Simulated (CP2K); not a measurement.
## CP2K run on TlGeCl₃ (P1, 5 atoms in the cell): self-consistent single point

Computed with CP2K with PBEsol, GPW, DZVP-MOLOPT-SR-GTH basis, GTH-PBE potentials (GTH_POTENTIALS).

This input was run:

```
&GLOBAL
  PROJECT scf
  RUN_TYPE ENERGY_FORCE
  PRINT_LEVEL MEDIUM
&END GLOBAL
&FORCE_EVAL
  METHOD Quickstep
  STRESS_TENSOR ANALYTICAL
  &DFT
    BASIS_SET_FILE_NAME BASIS_MOLOPT
    POTENTIAL_FILE_NAME GTH_POTENTIALS
    &QS
      METHOD GPW
      EPS_DEFAULT 1E-11
    &END QS
    &MGRID
      CUTOFF 500
      REL_CUTOFF 40
      NGRIDS 5
    &END MGRID
    &SCF
      SCF_GUESS ATOMIC
      EPS_SCF 1E-6
      MAX_SCF 100
      ADDED_MOS 7
      &DIAGONALIZATION
        ALGORITHM STANDARD
      &END DIAGONALIZATION
      &MIXING
        METHOD BROYDEN_MIXING
        ALPHA 0.3
        NBUFFER 12
      &END MIXING
    &END SCF
    &KPOINTS
      SCHEME MONKHORST-PACK 4 4 4
      GAMMA_CENTERED T
    &END KPOINTS
    &XC
      &XC_FUNCTIONAL
        &PBE
          PARAMETRIZATION PBESOL
        &END PBE
      &END XC_FUNCTIONAL
    &END XC
    &PRINT
      &MO
        EIGENVALUES T
        OCCUPATION_NUMBERS T
        NDIGITS 8
        FILENAME mo
        &EACH
          QS_SCF 0
        &END EACH
        ADD_LAST NUMERIC
      &END MO
      &MULLIKEN ON
      &END MULLIKEN
    &END PRINT
  &END DFT
  &SUBSYS
    &CELL
      A 5.32810400 0.00000000 0.00000000
      B 0.07792800 5.32753400 0.00000000
      C -0.07187000 -0.07082600 5.32097300
      PERIODIC XYZ
    &END CELL
    &COORD
      SCALED
      Tl       1.00368500     0.98841300     0.99433100
      Ge       0.46993900     0.49135000     0.52851800
      Cl       0.02873000     0.50162000     0.51492900
      Cl       0.49439200     0.01460300     0.51712000
      Cl       0.49295500     0.49371400     1.00923300
    &END COORD
    &KIND Tl
      BASIS_SET DZVP-MOLOPT-SR-GTH
      POTENTIAL GTH-PBE-q13
    &END KIND
    &KIND Ge
      BASIS_SET DZVP-MOLOPT-SR-GTH
      POTENTIAL GTH-PBE-q4
    &END KIND
    &KIND Cl
      BASIS_SET DZVP-MOLOPT-SR-GTH
      POTENTIAL GTH-PBE-q7
    &END KIND
  &END SUBSYS
  &PRINT
    &FORCES ON
    &END FORCES
    &STRESS_TENSOR ON
    &END STRESS_TENSOR
  &END PRINT
&END FORCE_EVAL
```

Output (repeated stretches shortened):

```
 GLOBAL| Method name                                                        CP2K
 GLOBAL| Project name                                                        scf
 GLOBAL| Run type                                                   ENERGY_FORCE

 CELL| Volume [angstrom^3]:                                           151.039305
 CELL| Vector a [angstrom]:       5.328     0.000     0.000   |a| =     5.328104
 CELL| Vector b [angstrom]:       0.078     5.328     0.000   |b| =     5.328104
 CELL| Vector c [angstrom]:      -0.072    -0.071     5.321   |c| =     5.321930
 CELL| Angle (b,c), alpha [degree]:                                    90.773770
 CELL| Angle (a,c), beta  [degree]:                                    90.773774
 CELL| Angle (a,b), gamma [degree]:                                    89.161971
 CELL| Numerically orthorhombic:                                              NO
 CELL| Periodicity                                                           XYZ

 DFT| Spin restricted Kohn-Sham (RKS) calculation                            RKS
 DFT| Multiplicity                                                             1
 DFT| Number of spin states                                                    1
 DFT| Charge                                                                   0
 DFT| XC density smoothing                                                  NONE
 DFT| XC derivatives                                                          PW

 QS| Method:                                                                 GPW
 QS| Density plane wave grid type                        NON-SPHERICAL FULLSPACE
 QS| Number of grid levels:                                                    5
 QS| Density cutoff [a.u.]:                                                250.0
 QS| Multi grid cutoff [a.u.]: 1) grid level                               250.0
   [... lines left out ...]
 BRILLOUIN| Wavefunction type                                            COMPLEX
 BRILLOUIN| List of Kpoints [2 Pi/Bohr]                                       36
 BRILLOUIN| Number           Weight            X              Y              Z
 BRILLOUIN|     1           0.03125       -0.25000       -0.25000       -0.25000
 BRILLOUIN|     2           0.03125       -0.25000       -0.25000        0.00000
 BRILLOUIN|     3           0.03125       -0.25000       -0.25000        0.25000
   [... 33 lines left out ...]
 *******************************************************************************

 Extrapolation method: initial_guess

 Re-scaling the density matrix to get the right number of electrons
                  # Electrons              Trace(P)               Scaling factor
                           38                38.000                        1.000

 Number of electrons:                                                         38
 Number of occupied orbitals:                                                 19
 Number of molecular orbitals:                                                26

 Number of orbital functions:                                                 77
 Number of independent orbital functions:                                     77
 SCF WAVEFUNCTION OPTIMIZATION

  Step     Update method      Time    Convergence         Total energy    Change
     1 NoMix/Diag. 0.30E+00      -     0.49185316       -98.5307574248 -9.85E+01
     2 Broy./Diag. 0.30E+00      -     0.07216467       -97.9167334522  6.14E-01
     3 Broy./Diag. 0.30E+00      -     0.06520891       -98.5420302606 -6.25E-01
     4 Broy./Diag. 0.30E+00      -     0.01438383       -98.7336244545 -1.92E-01
     5 Broy./Diag. 0.30E+00      -     0.00565469       -98.6339361856  9.97E-02
     6 Broy./Diag. 0.30E+00      -     0.00102878       -98.6772459585 -4.33E-02
     7 Broy./Diag. 0.30E+00      -     0.00042329       -98.6797560913 -2.51E-03
     8 Broy./Diag. 0.30E+00      -     0.00011085       -98.6822335415 -2.48E-03
     9 Broy./Diag. 0.30E+00      -     0.00005270       -98.6812801265  9.53E-04
    10 Broy./Diag. 0.30E+00      -     0.00001363       -98.6811769633  1.03E-04
    11 Broy./Diag. 0.30E+00      -     0.00000592       -98.6811157858  6.12E-05
    12 Broy./Diag. 0.30E+00      -     0.00000070       -98.6811466997 -3.09E-05
  *** SCF run converged in    12 steps ***

  Electronic density on regular grids:        -37.9999999999        0.0000000001
  Core density on regular grids:               37.9999999995       -0.0000000005
  Total charge density on r-space grids:       -0.0000000004
  Total charge density g-space grids:          -0.0000000004

  Overlap energy of the core charge distribution:               0.00000000037163
  Self energy of the core charge distribution:               -196.17970361059693
  Core Hamiltonian energy:                                     50.44560571249283
  Hartree energy:                                              63.25291892170728
  Exchange-correlation energy:                                -16.19996772369537

  Total energy:                                               -98.68114669972054

                     Mulliken Population Analysis

 #  Atom  Element  Kind  Atomic population                           Net charge
       1     Tl       1         12.591716                              0.408284
       2     Ge       2          3.407436                              0.592564
       3     Cl       3          7.302363                             -0.302363
       4     Cl       3          7.347729                             -0.347729
       5     Cl       3          7.350757                             -0.350757
 # Total charge                             38.000000                  0.000000

 ENERGY| Total FORCE_EVAL ( QS ) energy [hartree]            -98.681141964119348

 FORCES| Atomic forces [hartree/bohr]
 FORCES|   Atom     x               y               z               |f|
 FORCES|      1  4.58509969E-04 -2.83091674E-04 -7.45075619E-04   9.19516159E-04
 FORCES|      2  5.50127788E-03 -2.56848062E-03  1.18228901E-03   6.18538263E-03
 FORCES|      3 -5.12067576E-03  7.14119154E-04  6.50796957E-04   5.21102899E-03
 FORCES|      4 -3.82371826E-04  1.42751255E-03  8.95765985E-04   1.72811949E-03
 FORCES|      5 -4.40425115E-04  6.76514598E-04 -2.00572970E-03   2.16208184E-03
 FORCES| Sum     1.63151420E-05 -3.34260003E-05 -2.19533598E-05
 FORCES| Total atomic force                                       4.31906397E-05

 STRESS| Analytical stress tensor [bar]
 STRESS|                        x                   y                   z
 STRESS|      x       -5.66061115039E+03  -1.61666546920E+02  -1.77220365657E+02
 STRESS|      y       -1.61666546920E+02  -1.41102805769E+04   7.79987370434E+02
 STRESS|      z       -1.77220365657E+02   7.79987370434E+02  -1.38381359978E+04
 STRESS| 1/3 Trace                                            -1.12030092417E+04
```

The run converged in 12 iterations.

The starting cell comes from a database of computed structures (which also holds hypothetical and non-ambient phases and stackings), without a prior relaxation at this level. Its atoms were displaced at random from the sites of space group no. 8. Values carry the incompleteness of an atom-centred basis. The potentials were made for another functional than the one used.
